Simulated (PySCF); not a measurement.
# A small calculation by hand: oscillator strength and radiative lifetime

Mg(Me)(SH) (CH4MgS), SMILES [CH3][Mg][SH].

Geometry: PBE0-D3(BJ)/def2-TZVP. Other conformers were not sampled.

TDA-ωB97X/def2-SVPD in PySCF 2.14.0 puts the first singlet state with f over 0.02 at 5.26 eV (vertical), with the transition dipole (0.412, 0.577, -0.219) in atomic units.

Find the oscillator strength, the wavelength and the radiative lifetime that this transition would have in vacuum if emission retraced absorption.


|μ|² = 0.5506 au, so |μ| = 1.89 D. ΔE = 5.26/27.211 = 0.1933 hartree. f = (2/3) ΔE |μ|² = 0.071 (the program prints 0.071).
λ = 1239.84/5.26 = 236 nm; ν = 42425 cm⁻¹.
Einstein's coefficient A = 0.6670 ν² f s⁻¹ (ν in cm⁻¹) = 8.5e7 s⁻¹, so τ = 1/A = 12 ns. This state is S1. The figure is the radiative limit of this one transition; relaxation, internal conversion, crossing to triplets and a medium change what is measured.
